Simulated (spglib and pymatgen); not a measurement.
Space group P4/nmm, origin choice 1 (No. 129); a = b = 12.738 Å, c = 5.947 Å, α = β = γ = 90.00°

| atom | site | symmetry | x | y | z |
|---|---|---|---|---|---|
| Te | 2c | 4mm | 0.0000 | 0.5000 | 0.0884 |
| I | 8i | .m. | 0.0000 | 0.2661 | 0.0961 |
| I | 2c | 4mm | 0.5000 | 0.0000 | 0.4079 |
| I | 4f | 2mm. | 0.0000 | 0.0000 | 0.2454 |

Question: List the strongest reflections for neutron radiation (λ = 1.5401 Å).

Answer: Simulated powder pattern, neutron, λ = 1.5401 Å (kinematic, ideal powder, no thermal factors, coherent scattering alone; the 30 strongest lines at most, above 1 %, up to 2θ = 90°):

| 2θ (°) | I/Imax (%) | hkl |
|---|---|---|
| 13.89 | 100 | (200) |
| 14.88 | 30 | (001) |
| 24.77 | 36 | (221) |
| 27.99 | 94 | (400) |
| 30.84 | 39 | (102) |
| 31.37 | 38 | (420) |
| 31.65 | 22 | (112) |
| 31.84 | 26 | (401) |
| 36.86 | 18 | (302) |
| 37.55 | 26 | (312) |
| 39.99 | 47 | (440) |
| 42.13 | 41 | (412) |
| 46.91 | 47 | (502)+(432) |
| 47.48 | 25 | (512) |
| 47.62 | 18 | (621) |
| 51.69 | 18 | (640) |
| 51.88 | 18 | (532) |
| 55.51 | 36 | (542) |
| 57.84 | 23 | (800) |
| 59.97 | 20 | (552)+(712) |
| 65.46 | 37 | (840) |
| 67.00 | 23 | (812)+(742) |
| 73.69 | 15 | (504)+(434) |
| 74.11 | 16 | (902) |
| 74.13 | 21 | (514) |
| 74.39 | 16 | (860)+(10 0 0) |
| 77.56 | 19 | (852) |
| 80.97 | 27 | (942) |
| 84.37 | 18 | (554)+(714) |
| 84.77 | 15 | (952) |

The structure is the DFT-relaxed one (GGA, GGA+U or r2SCAN) of Materials Project entry mp-725294. Worked out with spglib and pymatgen to 0.01 Å.
